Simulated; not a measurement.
## Identify the compound from its spectrum

Method: PBE, independent particles, without spin-orbit coupling, line width 0.1 eV (Gaussian); metals get a typed carrier damping. The response is along the first axis of the cell.

E (eV), Im ε and a bar:
```
     0.00       0.00 
     0.25       0.00 
     0.50       0.00 
     0.75       0.00 
     1.00       0.00 
     1.25       0.00 
     1.50       0.00 
     1.75       0.02 
     2.00       0.29 #
     2.25       0.67 ##
     2.50       1.49 #####
     2.75       2.46 ########
     3.00       3.49 ############
     3.25       4.61 ################
     3.50       5.25 ##################
     3.75       6.39 ######################
     4.00       6.28 #####################
     4.25       6.88 #######################
     4.50       8.13 ############################
     4.75       8.60 #############################
     5.00       8.66 ##############################
     5.25       8.58 #############################
     5.50       8.12 ############################
     5.75       8.80 ##############################
     6.00       8.33 ############################
     6.25       6.31 #####################
     6.50       5.44 ###################
     6.75       5.20 ##################
     7.00       4.89 #################
     7.25       3.96 ##############
     7.50       3.91 #############
     7.75       3.81 #############
     8.00       3.58 ############
     8.25       3.29 ###########
     8.50       3.39 ############
     8.75       3.39 ############
     9.00       3.21 ###########
     9.25       3.07 ##########
     9.50       2.90 ##########
     9.75       2.75 #########
    10.00       2.77 #########
    10.25       2.50 #########
    10.50       2.26 ########
    10.75       2.15 #######
    11.00       2.12 #######
    11.25       1.98 #######
    11.50       1.97 #######
    11.75       1.75 ######
    12.00       1.54 #####
    12.25       1.50 #####
    12.50       1.27 ####
    12.75       1.14 ####
    13.00       1.11 ####
    13.25       1.10 ####
    13.50       1.04 ####
    13.75       1.01 ###
    14.00       1.00 ###
    14.25       0.93 ###
    14.50       0.84 ###
    14.75       0.83 ###
    15.00       0.76 ###
    15.25       0.78 ###
    15.50       0.83 ###
    15.75       0.86 ###
    16.00       0.85 ###
```

Problem. Which of these systems gave the spectrum?
A. ZnO (P6_3mc)
B. Bi2Te2Pb2S3 (P-3m1)
C. ZnHg2S3 (C2)
D. PbS (Fm-3m)

Solution. C. ZnHg2S3 (C2): least direct gap 1.58 eV, ε∞ = 6.57 along the first axis, strongest peak along the first axis at 5.70 eV. The others: Bi2Te2Pb2S3 (P-3m1), least direct gap 0.38 eV, ε∞ = 20.90 along the first axis, strongest peak along the first axis at 2.39 eV; ZnO (P6_3mc), least direct gap 0.80 eV, ε∞ = 5.19 along the first axis, strongest peak along the first axis at 10.18 eV; PbS (Fm-3m), least direct gap 0.36 eV, ε∞ = 17.86 along the first axis, strongest peak along the first axis at 3.02 eV.

Cells made by substitution are models, which may or may not match a known phase.

Wall times in the study that this comes from, which may hold more runs than are used here (PBE, cutoff 420 eV), on shared hosts:

| run | formula | atoms | k-mesh | dense mesh | hardware | wall time |
| --- | --- | --- | --- | --- | --- | --- |
| cell relaxation | ZnHg2S3 | 6 | 6×6×3 | – | 2 threads of Arm Neoverse V2 | 2.7 min |
| SCF and bands | ZnHg2S3 | 6 | 6×6×3 | – | 2 threads of Arm Neoverse V2 | 27 s |
| SCF and optical response | ZnHg2S3 | 6 | 6×6×3 | 6×6×3 | 2 threads of Arm Neoverse V2 | 6.4 min |
| SCF and bands | Bi2Te2Pb2S3 | 9 | 6×6×2 | – | 4 threads of Intel Xeon 6975P-C (Granite Rapids) | 6.1 s |
| SCF and optical response | Bi2Te2Pb2S3 | 9 | 6×6×2 | 6×6×2 | 4 threads of Intel Xeon 6975P-C (Granite Rapids) | 87 s |
| SCF and bands | ZnO | 4 | 8×8×5 | – | 4 threads of Arm Neoverse V2 | 2.5 s |
| SCF and optical response | ZnO | 4 | 8×8×5 | 12×12×6 | 4 threads of Arm Neoverse V2 | 42 s |
| SCF and bands | PbS | 2 | 7×7×7 | – | 4 threads of AMD EPYC 9B45 (Zen 5) | 0.35 s |
| SCF and optical response | PbS | 2 | 7×7×7 | 10×10×10 | 4 threads of AMD EPYC 9B45 (Zen 5) | 2.6 s |

[Logs are printed without paths, hosts, clocks, repeated set-up lines and the standing remarks that a program may print on its own settings, such as how far it seeks lower states.]
